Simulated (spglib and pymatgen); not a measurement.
# TbTlS2 in R-3m

```cif
data_S6Tb3Tl3
_chemical_formula_sum 'Tb3 Tl3 S6'
_space_group_name_H-M_alt 'R-3m :H'
_space_group_IT_number 166
_space_group_name_Hall '-R 3 2"'
_cell_length_a 4.03174
_cell_length_b 4.03174
_cell_length_c 22.47802
_cell_angle_alpha 90.000
_cell_angle_beta 90.000
_cell_angle_gamma 120.000
loop_
_atom_site_label
_atom_site_type_symbol
_atom_site_symmetry_multiplicity
_atom_site_Wyckoff_symbol
_atom_site_fract_x
_atom_site_fract_y
_atom_site_fract_z
_atom_site_occupancy
Tb1 Tb 3 a 0.00000 0.00000 0.00000 1
Tl1 Tl 3 b 0.00000 0.00000 0.50000 1
S1 S 6 c 0.00000 0.00000 0.26695 1
```

Q: Do the factor-group analysis of the Γ-point phonons.

A: Point group -3m, 4 atoms in the primitive cell, 12 modes. Γ = A1g + Eg + 3A2u + 3Eu. Acoustic: A2u + Eu. IR active: 2A2u + 2Eu. Raman active: A1g + Eg. Silent: none. (Labels as in phonopy's character tables, standard setting.)

Structure: Materials Project mp-999119, relaxed with DFT. (spglib and pymatgen; tolerance 0.01 Å.)
